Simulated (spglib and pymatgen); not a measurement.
Space group Pmn2₁ (No. 31); a = 5.5412 Å, b = 8.7973 Å, c = 4.6966 Å, α = 90.00°, β = 90.00°, γ = 90.00°

```tsv
atom	site	symmetry	x	y	z
Ni	2a	m..	0.0000	0.9806	0.0716
H	4b	1	0.1406	0.8159	0.4886
H	2a	m..	0.0000	0.4605	0.7511
H	2a	m..	0.0000	0.4550	0.1146
H	4b	1	0.3470	0.4076	0.4413
P	2a	m..	0.0000	0.1901	0.4979
N	2a	m..	0.5000	0.4739	0.4366
O	2a	m..	0.0000	0.8016	0.3651
O	2a	m..	0.0000	0.1647	0.8169
O	4b	1	0.2215	0.1142	0.3496
O	2a	m..	0.0000	0.3618	0.4382
```

Problem. Which lines does a powder of this crystal give with Co Kα radiation (λ = 1.79026 Å)?

Solution. Simulated powder pattern, Co Kα, λ = 1.79026 Å (kinematic, ideal powder, no thermal factors, no anomalous dispersion; the 30 strongest lines at most, above 1 %, up to 2θ = 90°):

```
2θ (°)  d (Å)  I/Imax (%)    hkl
------  -----  ----------  -----
11.68   8.797         100  (010)
22.01   4.689         7.5  (110)
23.48   4.399         3.4  (020)
24.95   4.143          10  (011)
28.94   3.583         4.0  (101)
31.30   3.318          12  (111)
37.60   2.778          36  (121)
37.70   2.771          14  (200)
39.60   2.643         2.2  (210)
42.18   2.487         3.4  (031)
44.81   2.348         3.1  (002)
45.74   2.303         3.6  (211)
46.46   2.269          10  (131)
50.52   2.098         4.6  (221)
51.20   2.072         2.8  (022)
57.05   1.874         5.0  (141)
58.46   1.833         3.6  (032)
59.96   1.791         3.4  (202)
61.32   1.755         5.3  (212)
62.62   1.723         2.2  (240)
64.09   1.687         2.1  (311)
64.52   1.677         2.1  (150)
65.30   1.659         3.2  (222)
67.78   1.605         2.3  (042)
67.99   1.601         5.3  (321)
74.12   1.485         3.2  (250)
74.14   1.485         2.1  (113)
74.26   1.483         2.3  (331)
80.51   1.385         2.3  (400)
83.82   1.340         1.7  (133)
```

Coordinates from mp-735535 of the Materials Project (computed, not measured). By spglib and pymatgen, symprec 0.01 Å.
